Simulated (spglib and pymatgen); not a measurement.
Ho(NiGe)₂: one structure

A powder of Ho(NiGe)₂ is tetragonal.

Simulated powder pattern, Cu Kα, λ = 1.54184 Å (kinematic, ideal powder, no thermal factors, no anomalous dispersion; the 18 strongest lines at most, above 1 %, up to 2θ = 90°):

```
2θ (°)  I/Imax (%)
------  ----------
23.94           12
31.43           30
35.62          100
36.61          100
37.08          6.1
45.05           66
49.38          6.4
52.36           29
58.71           47
59.71          5.8
65.61           21
66.52           20
71.50           22
74.56          5.6
76.94           11
77.54           21
78.97          6.0
88.64          6.6
```

Problem. What lattice and cell parameters give these lines?

Solution. Centring I, a = b = 4.0248 Å, c = 9.6990 Å, α = β = γ = 90.00°. Lines: 23.94° (101), 31.43° (110), 35.62° (103), 36.61° (112), 37.08° (004), 45.05° (200), 49.38° (114), 52.36° (105), 58.71° (213), 59.71° (204), 65.61° (220), 66.52° (116), 71.50° (215), 74.56° (310), 76.94° (303), 77.54° (312), 78.97° (008), 88.64° (305). The structure behind the pattern has space group I4/mmm (No. 139); the lines alone need not fix it.

Coordinates from mp-4291 of the Materials Project (computed, not measured). By spglib and pymatgen, symprec 0.01 Å.
